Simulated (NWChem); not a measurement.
Two isomers of C2H4FNOSi, each optimised at PBE-D3(BJ)/def2-SVP with NWChem. Flexible species stand in one conformer each, which need not be the lowest. 

A: C[Si@@H](F)OC#N
B: O=C/N=C/[SiH2]F

Question: Which is lower in energy, by how much, and how do their other properties compare?

Answer: A is lower by 36.6 kcal/mol in electronic energy; with zero-point energies, B − A = 35.1 kcal/mol.
```tsv
	A	B
highest occupied level (eV)	-7.10	-6.28
orbital gap (eV)	6.61	2.57
dipole (D)	5.47	2.12
highest harmonic frequency (cm⁻¹)	3094	2841
zero-point energy (kcal/mol)	37.6	36.1
```
